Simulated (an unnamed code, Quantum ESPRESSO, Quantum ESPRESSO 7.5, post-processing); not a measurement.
**Tuning the work function of Ir(111)**

Which overlayers raise and which lower the work function of Ir(111), and does electronegativity predict it?

Method: plane-wave DFT, PBEsol, GBRV ultrasoft pseudopotentials (geometry by the unnamed code with PAW datasets; geometry under PBE), in Quantum ESPRESSO 7.5.

Experimental background.

For Ir (clean (111) face), “Anisotropic work function of elemental crystals” (2019, arxiv:1902.07811) quotes earlier work: work function (clean (111) face) 5.78 eV.

### Step 1. The structure

The cell holds 5 atoms: 5 Ir. Its edges and angles: a = 2.715 Å, b = 2.715 Å, c = 24.868 Å, α = 90.0°, β = 90.0°, γ = 60.0°. It derives from Ir. Vacuum lies along c.

This is the clean slab. Each overlayer is one atom a surface cell, set on the fcc site and held there by symmetry.

### Step 2. Geometry from the unnamed code, clean face

The geometry comes first, from a plane-wave PAW code, so that the later runs on this slab share one structure.

Input file input.yaml:

```yaml
crystal:
  lattice:
    - [2.7152900398, 0.0, 0.0]
    - [1.3576450199, 2.3515101531, 0.0]
    - [0.0, 0.0, 24.8681001348]
  atoms:
    - { symbol: Ir, position: [0.6666666667, 0.6666666667, 0.3216972731] }
    - { symbol: Ir, position: [0.0, 0.0, 0.4108486365] }
    - { symbol: Ir, position: [0.3333333333, 0.3333333333, 0.5] }
    - { symbol: Ir, position: [0.6666666667, 0.6666666667, 0.5891513635] }
    - { symbol: Ir, position: [0.0, 0.0, 0.6783027269] }
kpoints:
  mp_grid: { grid: [12, 12, 1] }
hamiltonian:
  xc: pbe
scf:
  occupations: { method: fermi_dirac, width: 0.1 }
  convergence: { dr2_threshold: 1.0e-08 }
efield:
  axis: 3
  dipole_correction: true
  ramp_position: 0.97
  ramp_width: 0.04
relax:
  f_tol: 0.01
  constraints: [{ sites: [0, 1, 2] }]
output:
  write_potential: true
  write_density: true
  volumetric_format: npy
```

Launch:

```console
$ dft run input.yaml --threads 4 --pin off --max-ram 8192MiB --backend cpu --events-out ev --progress --plain --runs-dir out
```

The runs that follow: SCF with pw.x, clean face; projections on atomic orbitals, clean face; relaxation with the unnamed code, Na overlayer; ground state, Na overlayer; relaxation with the unnamed code, Mg overlayer; ground state, Mg overlayer; projections on atomic orbitals, Mg overlayer; geometry from the unnamed code, Al overlayer; self-consistent run, Al overlayer; projected density of states, Al overlayer; the series side by side; by hand. Settings of the main run: cutoff 40 Ry, smearing, Marzari-Vanderbilt smearing, smearing width 0.02 Ry, assume isolated esm, esm bc bc1, SCF threshold 1.00e-7 Ry, gbrv-pbesol-1.5 potentials, 12×12×1 k-mesh, mpi ranks 4, pools 4, omp threads 1, overlayer clean.

What does the calculation give for the work function of the clean face, change under Mg and change under Al?

On a clean face of 5.66 eV the changes run from -1.47 eV (Mg) to -1.22 eV (Al) (PBEsol, GBRV ultrasoft). Of 4 overlayers planned, 2 are shown; the others were not run or did not converge. The bare face moves by 0.04 eV over the row; it should not move at all, so the changes above are uncertain by about as much.

- work function of the clean face: 5.66 eV
- change under Mg: -1.47 eV
- change under Al: -1.22 eV

Full 1×1 monolayers on one site are model structures; at this coverage neighbours depolarise each other, and real layers may take other sites or reconstruct. The upper layers were relaxed under PBE at the tabulated lattice constant. Spin-orbit coupling is left out; depending on the atoms that carry the levels of interest, it can split and shift them by tenths of an eV to an eV or more.

Comparison with the measured values:

| quantity | measured | PBEsol, GBRV ultrasoft, clean |
| --- | --- | --- |
| work function (clean (111) face) (eV) | 5.78 | 5.66 (-0.12 eV) |

Measured values from arxiv:1902.07811 (2019).

How well it matches: The work function is off by -0.12 eV: good agreement. The grades are ours: good and fair within 3 and 7 % for the work function. Other measurements of the same face can differ from the value quoted by 0.1 to 0.2 eV.

Wall times in the study that this comes from, which may hold more runs than are used here, on shared hosts:

| program | run | level | formula | atoms | k-mesh | cutoff | hardware | wall time |
| --- | --- | --- | --- | --- | --- | --- | --- | --- |
| unnamed code | relaxation of atoms | PBE | Ir | 5 | 12×12×1 | 420 eV | 4 threads of Arm Neoverse V2 | 12 s |
| unnamed code | relaxation of atoms | PBE | NaIr5 | 6 | 12×12×1 | 420 eV | 4 threads of Arm Neoverse V2 | 16 s |
| unnamed code | relaxation of atoms | PBE | MgIr5 | 6 | 12×12×1 | 420 eV | 4 threads of Arm Neoverse V2 | 16 s |
| unnamed code | relaxation of atoms | PBE | AlIr5 | 6 | 12×12×1 | 420 eV | 4 threads of Arm Neoverse V2 | 19 s |

Each time is that of one step. Some steps read the files of earlier runs, which need not all be listed here.

[Logs are printed without paths, hosts, clocks, repeated set-up lines and the standing remarks that a program may print on its own settings, such as how far it seeks lower states.]

[Hosts, paths, dates, database ids (printed as entryN), source tags and the programs' standing remarks are cut or masked in the printed files.]

[Maps of the electrostatic potential energy from the unnamed code leave out the sawtooth potential of an applied field or a dipole correction, so their vacuum need not be flat; planar profiles and work functions include it.]
